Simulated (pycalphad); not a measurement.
All values are pycalphad results on the COST 507 light-alloy database (1999) (1 atm), not direct measurements. These are 1990s assessments: newer ones move some temperatures and phases. Amounts are mole fractions of atoms.

**Question.** Give the equilibrium state of Al-2.99Sn (at.%) at 780 K.

**Answer.** FCC_A1, fraction 0.960, with 0.14 Sn at.%; LIQUID, fraction 0.040, with 71.8 Sn at.%.

**Question.** Give the equilibrium state of Al-2.99Sn (at.%) at 420 K.

**Answer.** FCC_A1, fraction 0.970, with <0.01 Sn at.%; BCT_A5, fraction 0.030, with 99.69 Sn at.%.

FCC_A1 is fcc; BCT_A5 is bct (Sn).
